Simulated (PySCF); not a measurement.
Gas-phase reaction: Si(NH2)4 + 3 C + 2 H = 4 N + (CH3)3SiH

Method: PySCF energies (xtb for GFN2) plus ideal-gas RRHO corrections (1 bar). † marks an energy on the PBE0/def2-TZVP geometry and frequencies; other levels use their own. 6-31G* has spherical d functions here. Open shells (unrestricted): C (multiplicity 3, electronic degeneracy 9), H (multiplicity 2), N (multiplicity 4); the rest are closed-shell singlets. GFN2 has no spin-polarisation term. Spin-orbit splitting is ignored; it lowers the true energy and changes the entropy of C. B3LYP is the form with VWN-RPA correlation. Si(NH2)4: computed as isolated molecules; such fragments, hydroxides, amides, oligomers or adducts are transient or little studied in the gas. The harmonic model lacks anharmonicity and excited electronic states, which grow with temperature; levels with a mode under 35 cm⁻¹ are left out. Internal rotation in Si(NH2)4, (CH3)3SiH is treated as a harmonic vibration of one conformer, which makes the entropy rough.

ΔH° and ΔS° at 298 K: B3LYP/6-31G* -595 kJ, -93 J/K; BLYP/def2-TZVP† -412 kJ, -95 J/K; GFN2-xTB 177 kJ, -103 J/K; HF/def2-TZVP† -845 kJ, -95 J/K; PBE/def2-SVP -509 kJ, -99 J/K; PBE0/def2-TZVP -516 kJ, -95 J/K.

Q: With the heat capacities included, give log10 K (1 bar) at 500, 800, 1200, 2000, 2500 K from B3LYP/6-31G*, BLYP/def2-TZVP†, GFN2-xTB, HF/def2-TZVP†, PBE/def2-SVP, PBE0/def2-TZVP.

A: 
```csv
T (K),B3LYP/6-31G*,BLYP/def2-TZVP†,GFN2-xTB,HF/def2-TZVP†,PBE/def2-SVP,PBE0/def2-TZVP
500,57.0,37.8,-24.2,83.1,47.7,48.7
800,33.2,21.2,-17.7,49.5,27.4,28.1
1200,19.9,11.9,-14.3,30.8,15.9,16.4
2000,9.2,4.4,-11.6,15.7,6.7,7.1
2500,6.0,2.1,-10.8,11.2,4.0,4.3
```
